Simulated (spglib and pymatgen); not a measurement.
NbReSi in P-62m

Space group P-62m (No. 189); a = 6.816 Å, b = 6.816 Å, c = 3.299 Å, α = 90.00°, β = 90.00°, γ = 120.00°

| atom | site | symmetry | x | y | z |
|---|---|---|---|---|---|
| Nb | 3g | m2m | 0.4019 | 0.4019 | 0.5000 |
| Si | 2c | -6.. | 0.3333 | 0.6667 | 0.0000 |
| Si | 1b | -62m | 0.0000 | 0.0000 | 0.5000 |
| Re | 3f | m2m | 0.0000 | 0.2586 | 0.0000 |

Generate every atomic position in the conventional cell.

9 atoms, in fractional coordinates:

| atom | x | y | z |
|---|---|---|---|
| Nb | 0.0000 | 0.5981 | 0.5000 |
| Nb | 0.4019 | 0.4019 | 0.5000 |
| Nb | 0.5981 | 0.0000 | 0.5000 |
| Si | 0.3333 | 0.6667 | 0.0000 |
| Si | 0.6667 | 0.3333 | 0.0000 |
| Si | 0.0000 | 0.0000 | 0.5000 |
| Re | 0.0000 | 0.2586 | 0.0000 |
| Re | 0.2586 | 0.0000 | 0.0000 |
| Re | 0.7414 | 0.7414 | 0.0000 |

Structure: Materials Project mp-1095061, relaxed with DFT. Worked out with spglib and pymatgen to 0.01 Å.
